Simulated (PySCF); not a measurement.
Gas-phase reaction: SiCl3 + 2 O → SiOCl2 + ClO

Computed with PySCF (xtb for GFN2) and rigid-rotor harmonic-oscillator thermochemistry at 1 bar. † marks an energy on the PBE0/def2-TZVP geometry and frequencies; other levels use their own. 6-31G* has spherical d functions here. Open shells (unrestricted): SiCl3 (multiplicity 2), O (multiplicity 3), ClO (multiplicity 2); the rest are closed-shell singlets. GFN2 has no spin-polarisation term. Spin-orbit splitting is ignored; it lowers the true energy and changes the entropy of O, ClO. B3LYP is the form with VWN-RPA correlation. SiOCl2: computed as isolated molecules; such fragments, hydroxides, amides, oligomers or adducts are transient or little studied in the gas.

B3LYP/def2-TZVP† gives ΔH°(298 K) = -529 kJ.

What do B3LYP/6-31G*, GFN2-xTB, PBE0/def2-QZVP† give?

B3LYP/6-31G*: -489 kJ; GFN2-xTB: -1354 kJ; PBE0/def2-QZVP†: -510 kJ. For scale, ΔH°(298 K) is -529 kJ at this level, -528 kJ at ωB97M-V/def2-TZVP†, and runs from -1354 to -453 kJ over the 14 levels computed.
